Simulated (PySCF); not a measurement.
Gas-phase reaction: 6 HBNH + 3 BCl2NH2 = 2 B3N3Cl3H3 + 3 H2BNH2

Computed with PySCF (xtb for GFN2) and rigid-rotor harmonic-oscillator thermochemistry at 1 bar. † marks an energy on the PBE0/def2-TZVP geometry and frequencies; other levels use their own. CCSD(T) freezes the core. 6-31G* has spherical d functions here. All species are closed-shell singlets. B3LYP is the form with VWN-RPA correlation. HBNH, BCl2NH2, H2BNH2: computed as isolated molecules; such fragments, hydroxides, amides, oligomers or adducts are transient or little studied in the gas. CCSD(T) isn't extrapolated to the basis-set limit. The harmonic model lacks anharmonicity and excited electronic states, which grow with temperature; levels with a mode under 35 cm⁻¹ are left out. Internal rotation in BCl2NH2 is treated as a harmonic vibration of one conformer, which makes the entropy rough. Soft modes under 120 cm⁻¹ make the harmonic entropy rough for B3N3Cl3H3.

ΔH° and ΔS° at 298 K: B3LYP/6-31G* -1355 kJ, -693 J/K; CCSD(T)/def2-SVP† -1329 kJ, -694 J/K; GFN2-xTB -1068 kJ, -699 J/K; M06-2X/def2-TZVP† -1356 kJ, -694 J/K.

Task: With the heat capacities included, give log10 K (1 bar) at 500, 600, 1000, 1200, 1400 K from B3LYP/6-31G*, CCSD(T)/def2-SVP†, GFN2-xTB, M06-2X/def2-TZVP†.

Result: 
| T (K) | B3LYP/6-31G* | CCSD(T)/def2-SVP† | GFN2-xTB | M06-2X/def2-TZVP† |
|---|---|---|---|---|
| 500 | 104.9 | 102.2 | 74.6 | 105.1 |
| 600 | 81.1 | 78.8 | 55.8 | 81.2 |
| 1000 | 33.5 | 32.1 | 18.2 | 33.5 |
| 1200 | 21.6 | 20.4 | 8.8 | 21.6 |
| 1400 | 13.2 | 12.1 | 2.2 | 13.2 |
